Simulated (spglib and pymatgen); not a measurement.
```cif
data_Cr2Cs6F14
_chemical_formula_sum 'Cs6 Cr2 F14'
_space_group_name_H-M_alt 'P4/mbm'
_space_group_IT_number 127
_space_group_name_Hall '-P 4 2ab'
_cell_length_a 8.51846
_cell_length_b 8.51846
_cell_length_c 6.37515
_cell_angle_alpha 90.000
_cell_angle_beta 90.000
_cell_angle_gamma 90.000
loop_
_atom_site_label
_atom_site_type_symbol
_atom_site_symmetry_multiplicity
_atom_site_Wyckoff_symbol
_atom_site_fract_x
_atom_site_fract_y
_atom_site_fract_z
_atom_site_occupancy
Cs1 Cs 4 h 0.30666 0.19334 0.50000 1
Cs2 Cs 2 a 0.00000 0.00000 0.00000 1
Cr1 Cr 2 d 0.00000 0.50000 0.00000 1
F1 F 4 g 0.34619 0.15381 0.00000 1
F2 F 8 k 0.10872 0.39128 0.21066 1
F3 F 2 b 0.50000 0.50000 0.50000 1
```

### Question
Do the factor-group analysis of the Γ-point phonons.

### Answer
Point group 4/mmm, 22 atoms in the primitive cell, 66 modes. Γ = 4A1g + 3A2g + 3B1g + 4B2g + 5Eg + 3A1u + 7A2u + 5B1u + B2u + 13Eu. Acoustic: A2u + Eu. IR active: 6A2u + 12Eu. Raman active: 4A1g + 3B1g + 4B2g + 5Eg. Silent: 3A2g + 3A1u + 5B1u + B2u. (Labels as in phonopy's character tables, standard setting.)

Structure: Materials Project mp-614724, relaxed with DFT. Analysis: spglib and pymatgen, 0.01 Å.
